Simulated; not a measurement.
Related cells compared by their band gap.

Cell A: BeTe (zinc blende, F-43m), 2 atoms in the cell, k-point mesh 10×10×10 on the run's own vectors.
```
CELL_PARAMETERS angstrom
      0.00000     2.83146     2.83146
      2.83146     0.00000     2.83146
      2.83146     2.83146     0.00000
ATOMIC_POSITIONS crystal
  Be 0.00000 0.00000 0.00000
  Te 0.25000 0.25000 0.25000
```

Cell B: BeTe (wurtzite, P6₃mc), 4 atoms in the cell; this is a cell whose start was taken from, or built on, an entry of a structure database, and that this text hasn't matched to a measured one, k-point mesh 12×12×6 on the run's own vectors.
```yaml
crystal:
  lattice:
    - [3.99043, 0.00000, 0.00000]
    - [-1.99521, 3.45581, 0.00000]
    - [0.00000, 0.00000, 6.58633]
  atoms:
    - { symbol: Be, position: [0.66667, 0.33333, 0.50067] }
    - { symbol: Be, position: [0.33333, 0.66667, 0.00067] }
    - { symbol: Te, position: [0.66667, 0.33333, 0.87433] }
    - { symbol: Te, position: [0.33333, 0.66667, 0.37433] }
```

Cell C: BeTe (P6₃/mmc), 4 atoms in the cell; this is a structure built by hand that this text hasn't matched to a measured one, k-point mesh 12×12×6 on the run's own vectors.
```yaml
crystal:
  lattice:
    - [4.03326, 0.00000, 0.00000]
    - [-2.01663, 3.49291, 0.00000]
    - [0.00000, 0.00000, 8.70886]
  atoms:
    - { symbol: Be, position: [0.33333, 0.66667, 0.25000] }
    - { symbol: Te, position: [0.33333, 0.66667, 0.75000] }
    - { symbol: Be, position: [0.66667, 0.33333, 0.75000] }
    - { symbol: Te, position: [0.66667, 0.33333, 0.25000] }
```

Cell D: BeTe (rock salt, Fm-3m), 2 atoms in the cell; this is a structure built by hand that this text hasn't matched to a measured one, k-point mesh 12×12×12 on the run's own vectors.
```xyz
2
Lattice="0.0000 2.6796 2.6796 2.6796 0.0000 2.6796 2.6796 2.6796 0.0000" Properties=species:S:1:pos:R:3 pbc="T T T"
Be     0.0000     0.0000     0.0000
Te     2.6796     2.6796     2.6796
```

Computed with an electronic-structure code (plane waves, PAW), its PAW set soft_1, cutoff 500 eV. The structures are at rest with PBE; other levels are single points on them. Neutral cells; Fermi-Dirac smearing of at most 0.05 eV in the solids, energies taken to zero width. The lattices are those relaxed with PBE, so at other levels the solids can be strained. Spin-orbit coupling is left out. A dispersion term ran beside these levels; it doesn't touch the electrons. Gaps are highest filled to lowest empty Kohn-Sham level on the run's k-point mesh, states of defects and surfaces included; edges off the mesh make the true gap smaller, and under 0.08 eV counts as none; a gap is called direct where the least direct separation is within 0.02 eV of it.

Q: Predict the band gap (eV) of each cell with r2SCAN.

A: 
```csv
cell,r2SCAN
A,2.39 (indirect)
B,2.58 (indirect)
C,3.18 (indirect)
D,none
```

With r2SCAN the value is lowest for D and highest for C.

The program is a first-principles code.
